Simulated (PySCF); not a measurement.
Gas-phase reaction: 3 C3H4 (allene) + 3 CH4 = 4 C3H6 (cyclic)

Method: PySCF energies (xtb for GFN2) plus ideal-gas RRHO corrections (1 bar). Table values come from the NASA 1993 polynomials. † marks an energy on the PBE0/def2-TZVP geometry and frequencies; other levels use their own. CCSD(T) freezes the core. All species are closed-shell singlets. CCSD(T) isn't extrapolated to the basis-set limit; its ΔH°(298 K) is -160.2 kJ in def2-SVP and -130.3 kJ in def2-TZVPP. The harmonic model lacks anharmonicity and excited electronic states, which grow with temperature; levels with a mode under 35 cm⁻¹ are left out.

log10 K (1 bar standard state):

```
T (K)  table  CCSD(T)/def2-SVP†  CCSD(T)/def2-TZVPP†  GFN2-xTB  M06-2X/def2-TZVP†
-----  -----  -----------------  -------------------  --------  -----------------
800     -9.5               -7.8                 -9.7       2.6               -6.6
1000   -11.3               -9.9                -11.5      -1.8               -9.0
1400   -13.3              -12.3                -13.4      -6.7              -11.6
1800   -14.4              -13.5                -14.4      -9.3              -13.0
2000   -14.8              -13.9                -14.7     -10.2              -13.5
```
Ten kJ in ΔG° is worth 0.65 decades in K at 800 K and 0.26 at 2000 K.
